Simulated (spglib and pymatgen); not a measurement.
# Ge3(BiO3)4: a form to analyse

Space group I-43d (No. 220); a = b = c = 10.506 Å, α = β = γ = 90.00°

```csv
atom,site,symmetry,x,y,z
Ge,12b,-4..,0.1250,0.5000,0.2500
Bi,16c,.3.,0.1652,0.1652,0.1652
O,48e,1,0.0391,0.3752,0.1790
```

Primitive lattice vectors (Å):
```
-5.2532   5.2532   5.2532
 5.2532  -5.2532   5.2532
 5.2532   5.2532  -5.2532
```

### Question
Give the reciprocal lattice vectors (with 2π) and the volume of the Brillouin zone.

### Answer
rows in 1/Å:
```
0.0000  0.5980  0.5980
0.5980  0.0000  0.5980
0.5980  0.5980  0.0000
```

Zone volume 0.4278 Å⁻³.

### Question
Reduce the Γ-centred 5×5×5 Monkhorst–Pack mesh by symmetry and time reversal: how many points are left?

### Answer
10 of 125.

The structure is the DFT-relaxed one (GGA, GGA+U or r2SCAN) of Materials Project entry mp-23560. Analysis: spglib and pymatgen, 0.01 Å.
